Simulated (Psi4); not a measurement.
Interaction energy of CO2 ··· CH4O (SMILES O=C=O and CO). Monomers: optimised at B3LYP-D3(BJ) (def2-TZVP), held rigid. Orientation: a higher rigid-body minimum at GFN2-xTB. Only R, the distance of the centres of mass, is varied, so the lowest point isn't the relaxed dimer.

Geometry at R = 3.18 Å (first 3 atoms: monomer A):
```
9

O      1.1597    -0.0009     0.0000
C      0.0000     0.0000     0.0000
O     -1.1597     0.0009     0.0000
C      1.1569     0.0860    -3.2902
O      0.7876     1.2790    -2.6127
H      1.6744     0.2897    -4.2341
H      0.2341    -0.4476    -3.5133
H      1.7890    -0.5617    -2.6726
H      1.5854     1.7734    -2.4012
```

Levels of theory: HF/aug-cc-pVDZ, counterpoise-corrected (Psi4); SAPT0/jun-cc-pVDZ, frozen core (Psi4).

Interaction energies in kJ/mol:

```json
[
 {"R / Å": "2.62", "HF/aug-cc-pVDZ": "33.59"},
 {"R / Å": "2.81", "HF/aug-cc-pVDZ": "13.37"},
 {"R / Å": "2.95", "HF/aug-cc-pVDZ": "5.28"},
 {"R / Å": "3.18", "HF/aug-cc-pVDZ": "-1.20"},
 {"R / Å": "3.40", "HF/aug-cc-pVDZ": "-3.36"},
 {"R / Å": "3.55", "HF/aug-cc-pVDZ": "-3.78"},
 {"R / Å": "3.87", "HF/aug-cc-pVDZ": "-3.52"},
 {"R / Å": "4.15", "HF/aug-cc-pVDZ": "-2.92"},
 {"R / Å": "4.71", "HF/aug-cc-pVDZ": "-1.84"},
 {"R / Å": "5.37", "HF/aug-cc-pVDZ": "-1.08"},
 {"R / Å": "6.40", "HF/aug-cc-pVDZ": "-0.52"},
 {"R / Å": "7.68", "HF/aug-cc-pVDZ": "-0.24"}
]
```

**Question.** Predict the corresponding SAPT0/jun-cc-pVDZ column.

**Answer.** 2.62: 15.38; 2.81: 0.45; 2.95: -4.80; 3.18: -7.98; 3.40: -8.08; 3.55: -7.50; 3.87: -5.84; 4.15: -4.51; 4.71: -2.65; 5.37: -1.48; 6.40: -0.68; 7.68: -0.30 (kJ/mol).
